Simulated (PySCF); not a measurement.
Gas-phase reaction: 2 ZrOCl₂ + 2 H₂ + O₂ ⇌ 2 ZrCl₂(OH)₂

Computed with PySCF and rigid-rotor harmonic-oscillator thermochemistry at 1 bar. † marks an energy on the PBE0/def2-TZVP geometry and frequencies; other levels use their own. MP2 freezes the core. Open shells (unrestricted): O₂ (multiplicity 3); the rest are closed-shell singlets. Zr: scalar-relativistic def2 core potential, no spin-orbit coupling. ZrOCl₂, ZrCl₂(OH)₂: computed as isolated molecules; such fragments, hydroxides, amides, oligomers or adducts are transient or little studied in the gas. MP2 isn't extrapolated to the basis-set limit.

PBE0/def2-TZVP gives ΔH°(298 K) = -1001 kJ.

Q: What do PBE0/def2-SVP†, BLYP/def2-TZVP†, MP2/def2-SVP† give?

A: PBE0/def2-SVP†: -1034 kJ; BLYP/def2-TZVP†: -921 kJ; MP2/def2-SVP†: -989 kJ. For scale, ΔH°(298 K) is -1001 kJ at this level, -1040 kJ at ωB97M-V/def2-TZVP†, and runs from -1384 to -921 kJ over the 18 levels computed († marks an energy on the PBE0/def2-TZVP geometry).
